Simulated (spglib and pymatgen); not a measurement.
**CaNiAsHO5: one structure**

CaNiAsHO5: orthorhombic, a = 5.9995 Å, b = 7.5268 Å, c = 9.0151 Å, α = 90.00°, β = 90.00°, γ = 90.00°.

### Question
Compute d for (132) and (010) and their interplanar angle.

### Answer
d(132) = 2.059 Å, d(010) = 7.527 Å, angle between normals 34.8°; both lie in the zone [-2 0 1].

### Question
Compute d for (302) and (-1 -2 3) and their interplanar angle.

### Answer
d(302) = 1.828 Å, d(-1 -2 3) = 2.187 Å, angle between normals 92.2°; both lie in the zone [4 -11 -6].

### Question
Compute d for (-2 0 3) and (-1 1 1) and their interplanar angle.

### Answer
d(-2 0 3) = 2.123 Å, d(-1 1 1) = 4.162 Å, angle between normals 35.2°; both lie in the zone [-3 -1 -2].

Structure: Materials Project mp-505457, relaxed with DFT. Analysis: spglib and pymatgen, 0.01 Å.
